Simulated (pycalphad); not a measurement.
Source of the numbers: pycalphad with the COST 507 light-alloy database (1999); pressure 1 atm. The data set is of 1999 and partly superseded. Phase fractions are per mole of atoms.

Give the equilibrium state of Mg-19.2Zn-1.14Cu (at.%) at 675 K.

liquid, fraction 0.787, with 23.8 Zn, 1.4 Cu at.%; hcp, fraction 0.213, with 2.3 Zn, <0.01 Cu at.%.

Give the equilibrium state of Mg-19.2Zn-1.14Cu (at.%) at 625 K.

hcp, fraction 0.644, with 2.8 Zn, <0.01 Cu at.%; MGZN, fraction 0.356, with 48.8 Zn, 3.2 Cu at.%.

Database names, with the compositions (at.%) that they take in these runs: MGZN: Zn 49 Mg 48 Cu 3.
